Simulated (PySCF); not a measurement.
Gas-phase reaction: 2 SiHF2 + 3 H2 ⇌ 2 SiH4 + 2 F2

Energies from PySCF (xtb for GFN2), thermal terms from the rigid-rotor harmonic-oscillator model, ideal gas at 1 bar. † marks an energy on the PBE0/def2-TZVP geometry and frequencies; other levels use their own. MP2 and CCSD(T) freeze the core. Open shells (unrestricted): SiHF2 (multiplicity 2); the rest are closed-shell singlets. GFN2 has no spin-polarisation term. B3LYP is the form with VWN-RPA correlation. SiHF2: computed as isolated molecules; such fragments, hydroxides, amides, oligomers or adducts are transient or little studied in the gas. MP2 isn't extrapolated to the basis-set limit. CCSD(T) isn't extrapolated to the basis-set limit.

```
level              ΔH°(298 K), kJ
-----------------  --------------
B3LYP/def2-TZVP†             1211
BLYP/def2-TZVP†               [?]
CCSD(T)/def2-SVP†            1090
GFN2-xTB                      818
M06-2X/def2-TZVP†            1292
MP2/def2-SVP†                 [?]
PBE0/def2-QZVP†               [?]
r2SCAN/def2-TZVP†             [?]
```

What belongs in the gaps?


- BLYP/def2-TZVP†, ΔH°(298 K), kJ: 1176
- MP2/def2-SVP†, ΔH°(298 K), kJ: 1179
- PBE0/def2-QZVP†, ΔH°(298 K), kJ: 1216
- r2SCAN/def2-TZVP†, ΔH°(298 K), kJ: 1238
